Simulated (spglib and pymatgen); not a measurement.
Space group Immm (No. 71); a = 4.175 Å, b = 5.371 Å, c = 8.294 Å, α = β = γ = 90.00°

| atom | site | symmetry | x | y | z |
|---|---|---|---|---|---|
| Tb | 4j | mm2 | 0.0000 | 0.5000 | 0.2028 |
| Al | 2a | mmm | 0.0000 | 0.0000 | 0.0000 |
| Ni | 4h | m2m | 0.0000 | 0.2337 | 0.5000 |

Problem. Decompose the zone-centre vibrations into irreducible representations and say which are IR or Raman active.

Solution. Point group mmm, 5 atoms in the primitive cell, 15 modes. Γ = 2Ag + B1g + B2g + 2B3g + 3B1u + 3B2u + 3B3u. Acoustic: B1u + B2u + B3u. IR active: 2B1u + 2B2u + 2B3u. Raman active: 2Ag + B1g + B2g + 2B3g. Silent: none. (Labels as in phonopy's character tables, standard setting.)

The structure is the DFT-relaxed one (GGA, GGA+U or r2SCAN) of Materials Project entry mp-1069297. Worked out with spglib and pymatgen to 0.01 Å.
